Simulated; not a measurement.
A self-consistent single point of CsBr (Pm-3m, 2 atoms in the cell) with the unnamed code.

Level of theory: PBE with spin-orbit coupling (plane waves, PAW; the unnamed code).

```
CELL_PARAMETERS angstrom
      4.29000     0.00000     0.00000
      0.00000     4.29000     0.00000
      0.00000     0.00000     4.29000
ATOMIC_POSITIONS crystal
  Cs 0.00000 0.00000 0.00000
  Br 0.50000 0.50000 0.50000
```

Reference input (self-consistent single point, DFT, PBE, plane waves, default PAW files): basis.ecutwfc = 420 eV; kpoints.mp_grid.grid = 8 8 8; hamiltonian.xc = pbe; hamiltonian.pseudopotentials = {kind: paw} (the program's default PAW files); scf.occupations.method = fermi_dirac; scf.occupations.width = 0.01 eV. This run's input differs from it in these lines:

Input for the unnamed code:
```diff
@@ -18,2 +18,5 @@
     kind: paw
+magnetization:
+  noncollinear: true
+  spin_orbit: true
 scf:
```

Log, with long lists cut:

```
SCF iter   1: F=—  HF=-8462.540253 eV  |F-HF|=—  |Δ(HF+E_count)|=         —  Δρ=2.63e-2  dr2=1.21e0  dr2_m=0.00e0 (ungated)  ethr=3.10e-3  |M|=0.00e0 ∫|m|=0.00e0 μB  |m|>n=0.0e0 m-floor=0.0e0 τ_xc=0.0e0  β_m=0.30  ⟨swp⟩=10.4  Hψ=2871  notcnv=0
all-band conjugate gradients solve this SCF's bands
preconditioner: auto → Resta (q_TF=auto, 2.091 Å⁻¹)
   [... lines left out ...]
SCF iter   6: F=—  HF=-8462.079855 eV  |F-HF|=—  |Δ(HF+E_count)|=   5.98e-5  Δρ=4.31e-5  dr2=1.62e-6  dr2_m=0.00e0 (ungated)  ethr=2.38e-7  |M|=0.00e0 ∫|m|=0.00e0 μB  |m|>n=0.0e0 m-floor=0.0e0 τ_xc=0.0e0  β_m=0.95  ⟨swp⟩=2.1  Hψ=658  notcnv=0  defer=98
SCF iter   7: F=-8462.079857 eV  HF=-8462.079857 eV  |F-HF|=3.69e-8  |Δ(HF+E_count)|=   2.53e-6  Δρ=5.24e-6  dr2=2.38e-8  dr2_m=0.00e0 (ungated)  ethr=6.25e-10  |M|=0.00e0 ∫|m|=0.00e0 μB  |m|>n=0.0e0 m-floor=0.0e0 τ_xc=0.0e0  ⟨swp⟩=10.8  Hψ=2794  notcnv=0
SCF 1 converged in 7 iterations: F = -8462.079857 eV  dr2 = 2.38e-8
Magnetization: |M| = 0.0000 μB,  M = (+0.0000, +0.0000, +0.0000) μB
Absolute magnetization: 0.0000 μB (∫|m|)
  site 0: m = (+0.0000, +0.0000, +0.0000) μB, |m| = 0.0000 μB  (R = 1.53 Å)
  site 1: m = (+0.0000, +0.0000, +0.0000) μB, |m| = 0.0000 μB  (R = 1.53 Å)
Free energy (F): -8462.079857 eV
Internal energy: -8462.079857 eV  (E = F + TS)
E sigma→0 (E₀):  -8462.079857 eV
Fermi energy:    5.426743 eV
--- Forces (eV/Å), atoms counted from 1 ---
  atom   1  Cs     0.00000000     0.00000000    -0.00000000
  atom   2  Br    -0.00000000    -0.00000000    -0.00000000
--- Stress (GPa, compression-positive) ---
        1.001843       0.000000       0.000000
        0.000000       1.001843       0.000000
        0.000000       0.000000       1.001843
  P = ⅓ Tr σ = 1.0018 GPa (10.018 kbar)
  The stress holds the Pulay correction. Without it, at fixed plane waves, as pw.x and ABINIT print it: P = 0.9976 GPa
```

The run converged in 7 iterations. Against the reference run the pressure stays at 1.00 GPa and the gap on the mesh goes from 4.518 to 4.339 eV.

The starting cell has typed, rounded lattice constants, without a prior relaxation at this level. The unnamed code's pressure includes its estimate of the finite-basis (Pulay) stress.
